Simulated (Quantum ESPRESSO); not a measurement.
Field gradients of KYTe₂ from a PBE PAW density (pw.x of a modified build of Quantum ESPRESSO, JTH datasets) with the all-electron reconstruction of Petrilli and co-workers. The input of pw.x:

```
&CONTROL
  calculation = 'scf'
  prefix = 'x'
  pseudo_dir = './pseudo'
  outdir = './out'
  tprnfor = .true.
/
&SYSTEM
  ibrav = 0
  nat = 4
  ntyp = 3
  ecutwfc = 40
  ecutrho = 160
  occupations = 'fixed'
  nbnd = 20
/
&ELECTRONS
  conv_thr = 1e-11
/
ATOMIC_SPECIES
K 39.098 K.GGA_PBE-JTH.UPF
Y 88.906 Y.GGA_PBE-JTH.UPF
Te 127.600 Te.GGA_PBE-JTH.UPF
CELL_PARAMETERS angstrom
    2.247680008843     1.297698658158     8.167023000000
   -2.247680008843     1.297698658158     8.167023000000
    0.000000000000    -2.595397316315     8.167023000000
ATOMIC_POSITIONS crystal
K      0.500000000000     0.500000000000     0.500000000000
Y      0.000000000000     0.000000000000     0.000000000000
Te     0.263339000000     0.263339000000     0.263339000000
Te     0.736661000000     0.736661000000     0.736661000000
K_POINTS automatic
6 6 6 0 0 0
```
The geometry is a computed Materials Project entry, not a measured one. It is KYTe2 in R-3m; whether this form has been observed was not checked. Stability against distortions was not tested. The run has no spin polarisation.

Vzz is the sum of three terms, each taken along its main axis: the smooth valence density, the ions (nucleus and frozen core) with the augmentation charges of all other spheres, and the all-electron minus smooth density in the atom's own sphere. The split hangs on the datasets.  Cores are frozen. Against all-electron runs on small test molecules, this scheme's |Vzz| missed by +10 % on K. Te had no test against all-electron runs. Spin–orbit coupling is left out, a limit on Te.

```tsv
site	smooth valence density	ions and other spheres	own sphere	Vzz (a.u.)
K (atom 1)	-0.070	0.063	___	___
Te (atoms 3, 4)	0.006	-0.007	___	___
```

**Question.** What belongs in the gaps?

**Answer.** 
- K (atom 1), own sphere: -0.087
- K (atom 1), Vzz (a.u.): -0.094
- Te (atoms 3, 4), own sphere: -0.075
- Te (atoms 3, 4), Vzz (a.u.): -0.076
